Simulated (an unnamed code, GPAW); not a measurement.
# Screening of a field by 1T-SbTeCl bilayer, AA, part 2 of 2

Aim: the dipole that a field along the normal induces in 1T-SbTeCl bilayer, AA.

GPAW 26.7.0 and the unnamed code; unnamed-code plane waves; layer without images along its normal, relaxation of atoms and in-plane cell, with D3(BJ) dispersion (the session's first sound run).

So far. Step 4 (Field on): The dipole is now 0.0113 e Å, against 0.19 in the run without a field. Step 5 (In a field): The dipole is now 0.100 e Å, against 0.19 in the run without a field.

### 8. In a field (continued)

The electrostatic potential energy of an electron (without an applied field's), less the Fermi level, planar mean oscillates, so the rows of the table below give means over windows of 1 Å about each position, cut where the curve ends. Its maxima inside the range that stand out by 2 % of the span (Å: eV): 2.6: 6.84, 7.7: -0.945, 9.5: -3.14, 12.0: 4.24, 13.9: -2.68, 15.7: -4.76. Its minima: 7.1: -8.10, 8.7: -12.9, 10.3: -13.7, 13.3: -9.97, 14.9: -14.6, 16.7: -15.2.

The electrostatic potential energy of an electron (without an applied field's), less the Fermi level, planar mean by z; means over each step:

```csv
z (Å),"electrostatic potential energy of an electron (without an applied field's), less the Fermi level, planar mean (eV)"
0,6.21
1,6.84
2,6.84
3,6.84
4,6.84
5,6.78
6,5.13
7,-4.65
8,-4.96
9,-8.13
10,-8.93
11,-3.14
12,3.83
13,-4.39
14,-4.84
15,-11.6
16,-7.85
17,-9.06
18,2.08
19,3.40
20,3.48
21,3.48
22,3.48
23,3.62
```

The dipole is now 0.276 e Å, against 0.19 in the run without a field.

### 9. In a field

Input file run.py:

```python
import json
import numpy as np
from ase import Atoms
from gpaw import GPAW, PW
from gpaw.external import ConstantElectricField

slab = Atoms(
    ['Cl', 'Sb', 'Te', 'Cl', 'Sb', 'Te'],
    positions=[
        [2.07147, 1.19597, 7.00000],
        [0.00000, -0.00000, 8.60061],
        [-0.00000, 2.39193, 10.34969],
        [2.07147, 1.19597, 13.29034],
        [0.00000, 0.00000, 14.88408],
        [-0.00000, 2.39193, 16.63244]],
    cell=[[4.14295, 0.0, -0.0], [-2.07147, 3.5879, 0.0], [-0.0, 0.0, 23.6324]],
    pbc=[True, True, False])

slab.calc = GPAW(mode=PW(400), xc='PBE', kpts={'size': (9, 9, 1), 'gamma': True},
                 occupations={'name': 'fermi-dirac', 'width': 0.05}, nbands='140%',
                 convergence={'density': 1e-05}, maxiter=200,
                 poissonsolver={'dipolelayer': 'xy'},
                 external=ConstantElectricField(0.2, [0, 0, 1]),
                 symmetry={'tolerance': 1e-3}, txt='slab.txt')
result = {}
energy = slab.get_potential_energy()
fermi = slab.calc.get_fermi_level()
v = slab.calc.get_electrostatic_potential().mean((0, 1)) - fermi
n = slab.calc.get_pseudo_density().mean((0, 1))
L = slab.cell[2, 2]
z = np.arange(len(v)) * L / len(v)
low, high = slab.positions[:, 2].min(), slab.positions[:, 2].max()
below, above = np.interp([low - 4.8, high + 4.8], z, v)
slopes = [np.interp(x, z, np.gradient(v, z)) for x in (low - 4.8, high + 4.8)]
eps = np.array([[slab.calc.get_eigenvalues(k, s) for k in range(len(slab.calc.get_ibz_k_points()))]
                for s in range(slab.calc.get_number_of_spins())]) - fermi
top, bottom = eps[eps < 0].max(), eps[eps > 0].min()
dipole = slab.get_dipole_moment()[2]
print(f'energy {energy:.4f} eV, Fermi level {fermi:.4f} eV, dipole {dipole:.5f} e A')
print(f'potential 4.8 A off the faces, from the Fermi level: lower {below:.4f} eV, upper {above:.4f} eV')
print(f'slope of the potential there: lower {slopes[0]:.5f}, upper {slopes[1]:.5f} eV/A')
print(f'nearest levels on the mesh: {top:.4f} and {bottom:.4f} eV')
print('magnetic moment', round(slab.get_magnetic_moment(), 3))
result.update(energy=energy, fermi=fermi, dipole=dipole, below=below, above=above, slopes=slopes, edges=[top, bottom],
              z=z.tolist(), v=v.tolist(), n=n.tolist(), positions=slab.positions.tolist(),
              forces=slab.get_forces(apply_constraint=False).tolist(), moments=slab.get_magnetic_moments().tolist())
json.dump(result, open('result.json', 'w'))
```

On the command line:

```bash
$ OMP_NUM_THREADS=1 OPENBLAS_NUM_THREADS=1 python run.py
```

The dipole is now 0.363 e Å, against 0.19 in the run without a field.

### 10. In a field

run.py, as its differences from that of step 9:

```diff
@@ -22,3 +22,3 @@
                  poissonsolver={'dipolelayer': 'xy'},
-                 external=ConstantElectricField(0.2, [0, 0, 1]),
+                 external=ConstantElectricField(0.3, [0, 0, 1]),
                  symmetry={'tolerance': 1e-3}, txt='slab.txt')
```

The dipole is now 0.450 e Å, against 0.19 in the run without a field.

### 11. The series

The members are put on one axis.

This step: induced dipole against applied field (GPAW 26.7.0).

The dipole along the normal by field:

```csv
field (V/Å),dipole along the normal (e·Å)
-0.200,0.0113
-0.100,0.100
-0.050,0.144
0.000,0.188
0.050,0.232
0.100,0.276
0.200,0.363
0.300,0.450
```

### 12. A changed run

One more run, with changed settings.

This step: GPAW, PAW setups; slab in vacuum (GPAW 26.7.0).

run.py, as its differences from that of step 10:

```diff
@@ -4,3 +4,2 @@
 from gpaw import GPAW, PW
-from gpaw.external import ConstantElectricField
 
@@ -19,6 +18,5 @@
 slab.calc = GPAW(mode=PW(400), xc='PBE', kpts={'size': (9, 9, 1), 'gamma': True},
-                 occupations={'name': 'fermi-dirac', 'width': 0.05}, nbands='140%',
-                 convergence={'density': 1e-05}, maxiter=200,
+                 occupations={'name': 'fermi-dirac', 'width': 2.0}, nbands='140%',
+                 convergence={'density': 1e-05}, maxiter=100,
                  poissonsolver={'dipolelayer': 'xy'},
-                 external=ConstantElectricField(0.3, [0, 0, 1]),
                  symmetry={'tolerance': 1e-3}, txt='slab.txt')
```

The fault put into the input: a smearing of electronvolts, under a cap of 100 iterations, which ended the run (width = 2.0).

### 13. Summary of results

- work function, upper and lower face (Fermi level placed in the gap by the smearing): 4.045 and 6.336 eV
- ionisation energy from the upper face (highest filled level on the mesh): 4.39 eV
- electron affinity from the upper face (lowest empty Kohn-Sham level on the mesh): 3.81 eV
- dipole along the normal: 0.188 e Å
- induced dipole per field: 0.877 e Å per V/Å
- out-of-plane polarisability per area, α/(ε0 A): 10.7 Å

In words: The field induces 0.877 e Å per V/Å, a polarisable thickness α/(ε0 A) of 10.7 Å beside 9.63 Å between the outermost nuclei. A perfect conductor would give the distance between its two image planes; a dielectric of thickness t gives t(1 - 1/ε). The two faces differ by 2.3 eV, the step that the slab's dipole makes (e p/(ε0 A) gives 2.3 eV), so the dipole layer is needed. The levels nearest the Fermi level on the mesh lie 0.589 eV apart, so the slab is gapped there: the smearing puts the Fermi level inside the gap, and from either face the ionisation energy is the work function plus 0.35 eV. Both are Kohn-Sham levels on the mesh, and semilocal gaps are too small, so the affinity tends to come out too large and the ionisation energy too small. The induced dipole is linear in the field over this range. The layers' spacing was relaxed with a D3(BJ) dispersion term, which the later single points do not need. With elements this heavy, spin-orbit coupling can move band edges by tenths of an eV. The layer's cell and atoms come from the relaxation; spin-orbit coupling and temperature are left out.

[Logs are printed without paths, hosts, clocks, repeated set-up lines and the standing remarks that a program may print on its own settings, such as how far it seeks lower states.]

[Hosts, paths, dates, database ids (printed as entryN), source tags and the programs' standing remarks are cut or masked in the printed files.]
